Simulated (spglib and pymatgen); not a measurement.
Simulated powder pattern, Cu Kα, λ = 1.54184 Å (kinematic, ideal powder, no thermal factors, no anomalous dispersion; the 14 strongest lines at most, above 1 %, up to 2θ = 90°):

```
2θ (°)  I/Imax (%)
------  ----------
24.69           14
32.06           71
35.24           40
38.15          100
40.91           59
41.78           70
44.30           54
46.79           35
57.17           14
57.83           19
61.88           33
65.17           18
68.97           15
72.67           17
```

Task: To which candidate does the pattern belong?
(A) NdNiO3, Pnma (No. 62), a = 5.3886 Å, b = 7.6045 Å, c = 5.3838 Å, α = β = γ = 90.00°
(B) Nd2Ni12As7, P-6 (No. 174), a = b = 9.3661 Å, c = 3.8682 Å, α = β = 90.00°, γ = 120.00°
(C) NdGa2Ni3, P-62m (No. 189), a = b = 8.8234 Å, c = 4.0892 Å, α = β = 90.00°, γ = 120.00°
(D) Nd2Ga12Ni, P4/nbm, origin choice 1 (No. 125), a = b = 6.0064 Å, c = 15.3143 Å, α = β = γ = 90.00°

Result: C, NdGa2Ni3, P-62m (No. 189), a = b = 8.8234 Å, c = 4.0892 Å, α = β = 90.00°, γ = 120.00°

Other candidates: Nd2Ni12As7, DFT-relaxed, Materials Project mp-1191002; Nd2Ga12Ni, DFT-relaxed, Materials Project mp-864627; NdNiO3, DFT-relaxed, Materials Project mp-22106.

Structure: Materials Project mp-1220258, relaxed with DFT. Analysis: spglib and pymatgen, 0.01 Å.
